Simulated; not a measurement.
Input file for Be(GeH3)2 (BeGe2H6), SMILES [GeH3][Be][GeH3], PBE-D3(BJ)/def2-SVP.

Input for the program:
```yaml
crystal:
  periodic: [false, false, false]
  atoms:
    - {symbol: Be, position_ang: [-0.00857466, 0.01740075, -0.00519691]}
    - {symbol: Ge, position_ang: [1.55639167, 0.34287262, -1.43624821]}
    - {symbol: H, position_ang: [2.21522939, -0.84663525, -2.07878240]}
    - {symbol: H, position_ang: [1.26973174, 1.12648250, -2.68711430]}
    - {symbol: H, position_ang: [2.80173429, 1.07109575, -1.01219627]}
    - {symbol: Ge, position_ang: [-1.55623337, -0.34314134, 1.43630256]}
    - {symbol: H, position_ang: [-1.89442516, -1.76116888, 1.80540324]}
    - {symbol: H, position_ang: [-1.40999595, 0.20730394, 2.82795497]}
    - {symbol: H, position_ang: [-2.95304111, 0.14191781, 1.16378327]}
basis:
  gaussian:
    orbitals: def2-SVP
hamiltonian:
  xc: pbe
  dispersion: d3bj
relax: {f_tol: 0.002, max_steps: 200}
```

Program output:

```
WARN dft: RAYON_NUM_THREADS=1 ignored (pool sized by the plan → 1); use --threads N
Functional definition: PBE
integrals: 0.05 GiB planned
1184 factors; their error is unknown
mean field: 0.25 GiB planned
mean field evaluation 1: about -113499.1414 eV, gradient 3.0e1 eV
mean field evaluation 2: about -113498.0486 eV, gradient 3.3e1 eV
mean field evaluation 4: about -113501.3715 eV, gradient 1.1e0 eV
mean field evaluation 8: about -113501.3764 eV, gradient 3.5e-3 eV
mean field -113501.30090052 eV, -4171.0958741491 hartree, gradient 1.9e-5 eV, S^2 0.000000; 0 other end points of the search recorded, 0 dependent functions left out
the calculation of the forces begins
reference -113501.30094421 eV, -4171.0958757549 hartree; 37, 37 occupied and 66, 66 virtual orbitals, 1184 factors
relax step   1: F+E_penalty+E_count = -113501.45435544 eV  Δ(F+E_penalty+E_count) = +0.000e0 eV  max|allowed force component| = 1.111e0 eV/Å  Δτ_max = 0.0000 Å  (23 SCF iters, accepted)
these checks for a lower state are left out or cut short: starts, cluster_reference, orbital_swaps, neighbouring_geometries, increment
integrals: 0.05 GiB planned
1184 factors; their error is unknown
mean field: 0.25 GiB planned
mean field evaluation 16: about -113501.6705 eV, gradient 1.1e1 eV
mean field -113501.68603610 eV, -4171.1100276208 hartree, gradient 1.6e-5 eV, S^2 0.000000; 0 other end points of the search recorded, 0 dependent functions left out
the calculation of the forces begins
reference -113501.68608040 eV, -4171.1100292486 hartree; 37, 37 occupied and 66, 66 virtual orbitals, 1184 factors
relax step   2: F+E_penalty+E_count = -113501.83876911 eV  Δ(F+E_penalty+E_count) = -3.844e-1 eV  max|allowed force component| = 1.119e-1 eV/Å  Δτ_max = 0.1715 Å  (24 SCF iters, accepted)
these checks for a lower state are left out or cut short: starts, cluster_reference, orbital_swaps, neighbouring_geometries, increment
integrals: 0.05 GiB planned
1184 factors; their error is unknown
mean field: 0.25 GiB planned
mean field -113501.69613955 eV, -4171.1103989156 hartree, gradient 6.5e-5 eV, S^2 0.000000; 0 other end points of the search recorded, 0 dependent functions left out
the calculation of the forces begins
reference -113501.69618390 eV, -4171.1104005453 hartree; 37, 37 occupied and 66, 66 virtual orbitals, 1184 factors
relax step   3: F+E_penalty+E_count = -113501.84734678 eV  Δ(F+E_penalty+E_count) = -8.578e-3 eV  max|allowed force component| = 1.279e-2 eV/Å  Δτ_max = 0.0527 Å  (22 SCF iters, accepted)
these checks for a lower state are left out or cut short: starts, cluster_reference, orbital_swaps, neighbouring_geometries, increment
integrals: 0.05 GiB planned
1184 factors; their error is unknown
mean field: 0.25 GiB planned
mean field evaluation 32: about -113501.6963 eV, gradient 6.4e-5 eV
mean field -113501.69634223 eV, -4171.1104063638 hartree, gradient 6.4e-5 eV, S^2 0.000000; 0 other end points of the search recorded, 0 dependent functions left out
the calculation of the forces begins
reference -113501.69638656 eV, -4171.1104079932 hartree; 37, 37 occupied and 66, 66 virtual orbitals, 1184 factors
relax step   4: F+E_penalty+E_count = -113501.84778160 eV  Δ(F+E_penalty+E_count) = -4.348e-4 eV  max|allowed force component| = 1.200e-3 eV/Å  Δτ_max = 0.0183 Å  (23 SCF iters, accepted)
these checks for a lower state are left out or cut short: starts, cluster_reference, orbital_swaps, neighbouring_geometries, increment
integrals: 0.05 GiB planned
1184 factors; their error is unknown
mean field: 0.25 GiB planned
mean field -113501.69633311 eV, -4171.1104060286 hartree, gradient 4.8e-5 eV, S^2 0.000000; 0 other end points of the search recorded, 0 dependent functions left out
the calculation of the forces begins
reference -113501.69637744 eV, -4171.1104076580 hartree; 37, 37 occupied and 66, 66 virtual orbitals, 1184 factors
relax step   5: F+E_penalty+E_count = -113501.84779096 eV  Δ(F+E_penalty+E_count) = -9.357e-6 eV  max|allowed force component| = 1.230e-3 eV/Å  Δτ_max = 0.0029 Å  (17 SCF iters, accepted)
these checks for a lower state are left out or cut short: starts, cluster_reference, orbital_swaps, neighbouring_geometries, increment
integrals: 0.05 GiB planned
1184 factors; their error is unknown
mean field: 0.25 GiB planned
mean field -113501.69633821 eV, -4171.1104062163 hartree, gradient 7.6e-5 eV, S^2 0.000000; 0 other end points of the search recorded, 0 dependent functions left out
the calculation of the forces begins
reference -113501.69638255 eV, -4171.1104078457 hartree; 37, 37 occupied and 66, 66 virtual orbitals, 1184 factors
relax step   6: F+E_penalty+E_count = -113501.84779764 eV  Δ(F+E_penalty+E_count) = -6.684e-6 eV  max|allowed force component| = 8.653e-4 eV/Å  Δτ_max = 0.0033 Å  (17 SCF iters, accepted)
these checks for a lower state are left out or cut short: starts, cluster_reference, orbital_swaps, neighbouring_geometries, increment
integrals: 0.05 GiB planned
1184 factors; their error is unknown
mean field: 0.25 GiB planned
mean field -113501.69634854 eV, -4171.1104065959 hartree, gradient 2.4e-5 eV, S^2 0.000000; 0 other end points of the search recorded, 0 dependent functions left out
the calculation of the forces begins
reference -113501.69639288 eV, -4171.1104082254 hartree; 37, 37 occupied and 66, 66 virtual orbitals, 1184 factors
relax step   7: F+E_penalty+E_count = -113501.84779879 eV  Δ(F+E_penalty+E_count) = -1.152e-6 eV  max|allowed force component| = 1.692e-3 eV/Å  Δτ_max = 0.0022 Å  (17 SCF iters, accepted)
integrals: 0.05 GiB planned
1184 factors; their error is unknown
mean field: 0.25 GiB planned
mean field -113501.69634854 eV, -4171.1104065959 hartree, gradient 2.4e-5 eV, S^2 0.000000; 1 other end points of the search recorded, 0 dependent functions left out
the calculation of the forces begins
reference -113501.69639288 eV, -4171.1104082254 hartree; 37, 37 occupied and 66, 66 virtual orbitals, 1184 factors
Total energy: -113501.84784313 eV, -4171.1159739195 hartree
Atom 0 at     0.002147    -0.004616     0.001427 Å, force     0.000915    -0.001692     0.000584 eV/Å
Atom 1 at     1.604953     0.347926    -1.477168 Å, force    -0.000063     0.000241    -0.000244 eV/Å
Atom 2 at     2.191214    -0.969816    -2.064626 Å, force    -0.000503     0.000290     0.000280 eV/Å
Atom 3 at     1.127599     1.181773    -2.702731 Å, force     0.000652     0.000279    -0.000577 eV/Å
Atom 4 at     2.818515     1.123413    -0.884635 Å, force    -0.000017     0.000158    -0.000241 eV/Å
Atom 5 at    -1.600215    -0.357901     1.480327 Å, force    -0.000255     0.000136    -0.000025 eV/Å
Atom 6 at    -1.845684    -1.869785     1.761782 Å, force     0.000266     0.000481    -0.000380 eV/Å
Atom 7 at    -1.301309     0.287088     2.865911 Å, force    -0.000314     0.000128     0.000018 eV/Å
Atom 8 at    -2.976403     0.218045     1.033619 Å, force    -0.000681    -0.000021     0.000584 eV/Å
Dipole moment:    -0.000047     0.000069    -0.000034 e Å
```

Self-consistency was reached.

Cost: roughly 18 core-seconds.
